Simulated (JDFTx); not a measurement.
System: BePd2(101) (I4/mmm bulk; lattice of mp-13452, not re-optimised at this level), 1x1 cell of 8 atoms in 8 planes (Pd outermost, slab composition Be2Pd6), area 14.05 Å² a face, 5.9 Å between the outermost planes in a cell 22.1 Å high; k mesh 8×8×1, Fermi width 0.01 Ha, no spin polarisation. Whether this polymorph is the ambient one wasn't checked.

Profiles through the double layer of this slab, charged, in linear PCM (GLSSA13), water, 1 M NaCl; PBE, GBRV ultrasoft potentials, plane waves to 20/100 Ha, JDFTx (a modified build). z is the height above the outermost atoms, φ the plane-averaged electrostatic potential energy of an electron (zero in the bulk liquid), ρ_b the bound charge of solvent and ions, s the cavity shape function (0 in the solid, 1 in the liquid).

```csv
z (Å),n (e/Å³),s,φ (eV),ρ_b (10⁻³ e/Å³)
0.94,0.1114,0.00,-1.649,-0.11
1.40,0.0258,0.00,-0.579,-1.29
1.86,0.0068,0.12,-0.072,-3.81
2.32,0.0020,0.66,-0.013,0.62
2.78,0.0006,0.99,-0.010,0.65
3.24,0.0002,1.00,-0.008,0.21
3.70,0.0001,1.00,-0.007,0.06
4.16,0.0000,1.00,-0.006,0.02
4.62,0.0000,1.00,-0.005,0.00
5.08,0.0000,1.00,-0.005,0.00
5.54,0.0000,1.00,-0.004,0.00
6.00,0.0000,1.00,-0.003,0.00
6.46,0.0000,1.00,-0.003,0.00
6.92,0.0000,1.00,-0.002,0.00
7.38,0.0000,1.00,-0.002,0.00
7.85,0.0000,1.00,-0.002,0.00
```

Is the electrode positively or negatively charged, and roughly by how much?

Positively: σ = 2.7 μC/cm² per face. The liquid's bound charge is of the opposite sign overall, and far from the surface φ decays with the screening length (3.0 Å).
